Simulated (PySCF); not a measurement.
SMILES FC(I)(F)F (CF₃I), PBE0/def2-SVP optimised geometry.

```
5

F     -0.87     0.92     0.00
C     -0.45    -0.33     0.00
F      0.87    -0.33     0.00
F     -0.87    -0.92     1.09
I     -1.19    -1.36    -1.75
```

Density from PBE0/def2-TZVP, def2 effective core potentials past Kr (PySCF) at that geometry. The core electrons that the potentials of I replace are not part of the density.

Minimum of the electron density along straight lines between bonded atoms, close to the bond critical point (lines longer than 1.1 times the sum of covalent radii, or with two minima, are not listed):

```tsv
bond	length / Å	ρ at the minimum / e bohr⁻³	∇²ρ there / e bohr⁻⁵	position (fraction from the first atom)
F1–C2	1.318	0.301	-0.42	0.66
C2–F3	1.318	0.301	-0.42	0.34
C2–F4	1.318	0.301	-0.42	0.34
C2–I5	2.164	0.123	-0.05	0.48
```
